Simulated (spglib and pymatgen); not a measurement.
An unreduced description of a crystal follows.

```
CELL_PARAMETERS angstrom
     -3.02150     3.08965     0.05577
      4.99468     2.17594   -17.40663
     -0.86229    -3.83354    -1.79971
ATOMIC_POSITIONS crystal
  I  0.78921 0.25592 0.04633
  I  0.45588 0.75592 0.87966
  La 0.12254 0.40052 0.56839
  La 0.12254 0.90052 0.06839
  La 0.12254 0.11132 0.85759
  La 0.12254 0.61132 0.35759
  Rh 0.78921 0.50658 0.79567
  Rh 0.45588 0.50526 0.13032
  Rh 0.45588 0.00658 0.62900
  Rh 0.78921 0.00526 0.29699
```

Determine the space group and list the independent atoms.

Hexagonal, point group 6/mmm, Pearson symbol hP10; the primitive cell holds 10 atoms. Sites, in one of the equivalent choices of origin:

Space group P6₃/mmc (No. 194); a = b = 4.3219 Å, c = 17.7199 Å, α = β = 90.00°, γ = 120.00°

| atom | site | symmetry | x | y | z |
|---|---|---|---|---|---|
| La | 4e | 3m. | 0.0000 | 0.0000 | 0.1054 |
| Rh | 4f | 3m. | 0.6667 | 0.3333 | 0.0007 |
| I | 2c | -6m2 | 0.3333 | 0.6667 | 0.2500 |

The structure is the DFT-relaxed one (GGA, GGA+U or r2SCAN) of Materials Project entry mp-1206875. By spglib and pymatgen, symprec 0.01 Å.
